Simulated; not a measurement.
A thermal frame of composition TiAl, cell Ti24Al24, held well above this temperature first [in the run: it was liquid; mean temperature 1866 K (target 1870 K); density 3.33 g/cm³, volume +10 % from the start cell's], from MD with PBE at 1870 K. All values below come from PBEsol (plane waves, PAW).

| Quantity | Value |
|---|---|
| plane-wave cutoff | 420 eV |
| k-points | one point, (1/4, 1/4, 1/4) |
| Fermi-Dirac width | 0.161 eV |
| spin | not polarised; no spin-orbit coupling |

A check of the k-sampling: on the last frame of the same run a denser mesh moved the PBE forces by 0.034 eV/Å rms, the static pressure by 0.00 GPa and the free energy by -2 meV/atom.

```yaml
crystal:
  lattice:
    - [9.64017, 0.00000, 0.00000]
    - [0.00000, 9.64017, 0.00000]
    - [0.00000, 0.00000, 9.64017]
  atoms:
    - { symbol: Ti, position: [0.68466, 0.85863, 0.92637] }
    - { symbol: Ti, position: [0.89113, 0.17602, 0.36865] }
    - { symbol: Ti, position: [0.64756, 0.69820, 0.18081] }
    - { symbol: Ti, position: [0.61339, 0.41503, 0.96808] }
    - { symbol: Ti, position: [0.93629, 0.34627, 0.91595] }
    - { symbol: Ti, position: [0.33836, 0.70973, 0.60162] }
    - { symbol: Ti, position: [0.32192, 0.42775, 0.00423] }
    - { symbol: Ti, position: [0.29480, 0.06139, 0.27919] }
    - { symbol: Ti, position: [0.76133, 0.45710, 0.24226] }
    - { symbol: Ti, position: [0.10316, 0.85271, 0.34265] }
    - { symbol: Ti, position: [0.57826, 0.11352, 0.30300] }
    - { symbol: Ti, position: [0.09922, 0.32813, 0.69313] }
    - { symbol: Ti, position: [0.47291, 0.36287, 0.27677] }
    - { symbol: Ti, position: [0.52232, 0.86717, 0.41005] }
    - { symbol: Ti, position: [0.39887, 0.94062, 0.82178] }
    - { symbol: Ti, position: [0.96545, 0.80711, 0.05365] }
    - { symbol: Ti, position: [0.33094, 0.64023, 0.27761] }
    - { symbol: Ti, position: [0.17341, 0.38468, 0.26222] }
    - { symbol: Ti, position: [0.91088, 0.00024, 0.86554] }
    - { symbol: Ti, position: [0.23383, 0.55483, 0.74897] }
    - { symbol: Ti, position: [0.71603, 0.01918, 0.55392] }
    - { symbol: Ti, position: [0.98634, 0.37781, 0.46854] }
    - { symbol: Ti, position: [0.88574, 0.66347, 0.74547] }
    - { symbol: Ti, position: [0.29217, 0.39452, 0.49422] }
    - { symbol: Al, position: [0.92873, 0.64743, 0.26634] }
    - { symbol: Al, position: [0.69860, 0.13518, 0.84151] }
    - { symbol: Al, position: [0.63106, 0.75458, 0.66387] }
    - { symbol: Al, position: [0.42753, 0.10306, 0.55392] }
    - { symbol: Al, position: [0.10196, 0.60476, 0.50218] }
    - { symbol: Al, position: [0.08744, 0.58914, 0.98267] }
    - { symbol: Al, position: [0.64502, 0.30254, 0.50730] }
    - { symbol: Al, position: [0.16387, 0.15064, 0.50753] }
    - { symbol: Al, position: [0.23341, 0.86746, 0.05276] }
    - { symbol: Al, position: [0.04765, 0.09959, 0.12464] }
    - { symbol: Al, position: [0.18187, 0.18590, 0.93023] }
    - { symbol: Al, position: [0.56506, 0.58509, 0.41714] }
    - { symbol: Al, position: [0.51100, 0.89152, 0.12388] }
    - { symbol: Al, position: [0.80289, 0.71767, 0.49947] }
    - { symbol: Al, position: [0.45860, 0.16480, 0.03446] }
    - { symbol: Al, position: [0.15008, 0.80183, 0.81220] }
    - { symbol: Al, position: [0.82980, 0.57647, 0.99613] }
    - { symbol: Al, position: [0.75306, 0.21266, 0.10186] }
    - { symbol: Al, position: [0.87976, 0.20432, 0.62826] }
    - { symbol: Al, position: [0.39291, 0.27691, 0.78027] }
    - { symbol: Al, position: [0.78351, 0.94367, 0.24602] }
    - { symbol: Al, position: [0.50061, 0.52121, 0.67207] }
    - { symbol: Al, position: [0.98685, 0.89341, 0.60005] }
    - { symbol: Al, position: [0.45243, 0.66081, 0.90573] }
```

### Question
Give the forces on all atoms (eV/Å), the static pressure (no kinetic part).

### Answer

```json
[
 {"atom": "Ti1", "Fx Fy Fz": "0.991 -0.544 -0.031"},
 {"atom": "Ti2", "Fx Fy Fz": "-0.218 -0.702 -1.217"},
 {"atom": "Ti3", "Fx Fy Fz": "1.086 -2.428 -0.015"},
 {"atom": "Ti4", "Fx Fy Fz": "-0.499 0.121 0.030"},
 {"atom": "Ti5", "Fx Fy Fz": "-0.060 -1.384 -0.067"},
 {"atom": "Ti6", "Fx Fy Fz": "0.087 2.218 -1.068"},
 {"atom": "Ti7", "Fx Fy Fz": "-0.242 0.077 0.595"},
 {"atom": "Ti8", "Fx Fy Fz": "0.592 0.297 -0.527"},
 {"atom": "Ti9", "Fx Fy Fz": "-0.861 -2.128 0.654"},
 {"atom": "Ti10", "Fx Fy Fz": "0.032 0.976 -0.730"},
 {"atom": "Ti11", "Fx Fy Fz": "0.030 0.239 0.727"},
 {"atom": "Ti12", "Fx Fy Fz": "1.156 0.985 1.965"},
 {"atom": "Ti13", "Fx Fy Fz": "-0.292 0.273 -1.426"},
 {"atom": "Ti14", "Fx Fy Fz": "-0.605 -0.381 -0.117"},
 {"atom": "Ti15", "Fx Fy Fz": "1.045 0.560 -0.250"},
 {"atom": "Ti16", "Fx Fy Fz": "-1.275 2.014 0.069"},
 {"atom": "Ti17", "Fx Fy Fz": "-0.398 0.260 -0.255"},
 {"atom": "Ti18", "Fx Fy Fz": "-0.786 -0.297 -1.618"},
 {"atom": "Ti19", "Fx Fy Fz": "2.209 0.081 -0.362"},
 {"atom": "Ti20", "Fx Fy Fz": "0.164 -1.567 0.170"},
 {"atom": "Ti21", "Fx Fy Fz": "-0.693 -1.515 0.064"},
 {"atom": "Ti22", "Fx Fy Fz": "-0.774 1.062 -0.667"},
 {"atom": "Ti23", "Fx Fy Fz": "1.190 -0.200 1.237"},
 {"atom": "Ti24", "Fx Fy Fz": "1.125 0.411 0.790"},
 {"atom": "Al25", "Fx Fy Fz": "1.456 0.187 0.115"},
 {"atom": "Al26", "Fx Fy Fz": "-1.884 1.071 -0.493"},
 {"atom": "Al27", "Fx Fy Fz": "-1.901 0.971 1.483"},
 {"atom": "Al28", "Fx Fy Fz": "0.400 -0.128 -0.367"},
 {"atom": "Al29", "Fx Fy Fz": "0.253 1.184 -0.207"},
 {"atom": "Al30", "Fx Fy Fz": "1.359 -1.034 0.381"},
 {"atom": "Al31", "Fx Fy Fz": "0.014 0.404 -0.169"},
 {"atom": "Al32", "Fx Fy Fz": "-1.069 -1.157 -0.901"},
 {"atom": "Al33", "Fx Fy Fz": "0.277 0.392 0.779"},
 {"atom": "Al34", "Fx Fy Fz": "-1.223 -0.669 1.137"},
 {"atom": "Al35", "Fx Fy Fz": "0.409 -0.343 -0.602"},
 {"atom": "Al36", "Fx Fy Fz": "-0.300 -0.188 0.455"},
 {"atom": "Al37", "Fx Fy Fz": "-2.524 1.986 -0.038"},
 {"atom": "Al38", "Fx Fy Fz": "0.806 -0.180 -2.853"},
 {"atom": "Al39", "Fx Fy Fz": "0.103 -0.090 0.142"},
 {"atom": "Al40", "Fx Fy Fz": "-0.824 0.790 -0.206"},
 {"atom": "Al41", "Fx Fy Fz": "-1.332 0.787 0.554"},
 {"atom": "Al42", "Fx Fy Fz": "0.602 -0.767 -0.036"},
 {"atom": "Al43", "Fx Fy Fz": "-0.186 -0.542 2.506"},
 {"atom": "Al44", "Fx Fy Fz": "0.445 -0.259 -0.666"},
 {"atom": "Al45", "Fx Fy Fz": "0.622 -0.557 -0.136"},
 {"atom": "Al46", "Fx Fy Fz": "0.928 -2.135 0.783"},
 {"atom": "Al47", "Fx Fy Fz": "0.367 0.902 -0.142"},
 {"atom": "Al48", "Fx Fy Fz": "0.198 0.948 0.532"}
]
```
- static pressure (no kinetic part) = -3.31 GPa
